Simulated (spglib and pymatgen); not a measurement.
Ba2ScO3F structure problem

```
CELL_PARAMETERS angstrom
     -2.08101     2.08101     6.80574
      2.08101    -2.08101     6.80574
      2.08101     2.08101    -6.80574
ATOMIC_POSITIONS crystal
  Ba 0.63660 0.63660 0.00000
  Ba 0.36135 0.36135 0.00000
  Sc 0.98740 0.98740 0.00000
  O  0.00598 0.50598 0.50000
  O  0.50598 0.00598 0.50000
  O  0.83817 0.83817 0.00000
  F  0.16453 0.16453 0.00000
```

### Question
Compute the reciprocal basis b1, b2, b3 (a_i·b_j = 2π δ_ij).

### Answer
rows in 1/Å:
```
0.0000  1.5097  0.4616
1.5097  0.0000  0.4616
1.5097  1.5097  0.0000
```

Zone volume 2.104 Å⁻³.

### Question
How many irreducible k-points remain of a Γ-centred 11×11×11 mesh, with time reversal?

### Answer
126 of 1331.

### Question
Which high-symmetry points and path would a band plot use?

### Answer
Several could match; the one computed here: the path of Hinuma et al. (seekpath, lattice type tI2): Γ–X, X–P, P–N, N–Γ, Γ–M, M–S, S_0–Γ, X–R, G–M.

```
point       k1      k2       k3
-----  -------  ------  -------
Γ       0.0000  0.0000   0.0000
X       0.0000  0.0000   0.5000
P       0.2500  0.2500   0.2500
N       0.0000  0.5000   0.0000
M       0.5000  0.5000  -0.5000
S       0.2734  0.7266  -0.2734
S_0    -0.2734  0.2734   0.2734
R      -0.0467  0.0467   0.5000
G       0.5000  0.5000  -0.0467
```

Coordinates from mp-1228342 of the Materials Project (computed, not measured). Worked out with spglib and pymatgen to 0.01 Å.
